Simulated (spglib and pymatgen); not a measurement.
# BaSm$_{2}$NiO$_{5}$: a form to analyse

```cif
data_Ba2Ni2O10Sm4
_chemical_formula_sum 'Ba2 Sm4 Ni2 O10'
_space_group_name_H-M_alt 'Immm'
_space_group_IT_number 71
_space_group_name_Hall '-I 2 2'
_cell_length_a 3.83947
_cell_length_b 5.92142
_cell_length_c 11.68375
_cell_angle_alpha 90.000
_cell_angle_beta 90.000
_cell_angle_gamma 90.000
loop_
_atom_site_label
_atom_site_type_symbol
_atom_site_symmetry_multiplicity
_atom_site_Wyckoff_symbol
_atom_site_fract_x
_atom_site_fract_y
_atom_site_fract_z
_atom_site_occupancy
Ba1 Ba 2 d 0.00000 0.50000 0.00000 1
Sm1 Sm 4 i 0.00000 0.00000 0.20273 1
Ni1 Ni 2 b 0.50000 0.00000 0.00000 1
O1 O 2 a 0.00000 0.00000 0.00000 1
O2 O 8 l 0.00000 0.25889 0.35321 1
```

**Question.** Treat the ions as point charges Ba +2, Sm +3, Ni +2, O -2: what are the Madelung potentials and the lattice sum per formula unit?

**Answer.** Ewald energy -235.87 eV per BaSm2NiO5 (-22758 kJ/mol). Potentials: Ba (2d) -17.82 V, Sm (4i) -29.39 V, Ni (2b) -26.56 V, O (2a) 21.69 V, O (8l) 20.41 V (zero of potential: the cell average). This is the point-charge term alone, without repulsion, polarisation or covalency.

The structure is the DFT-relaxed one (GGA, GGA+U or r2SCAN) of Materials Project entry mp-19199. (spglib and pymatgen; tolerance 0.01 Å.)
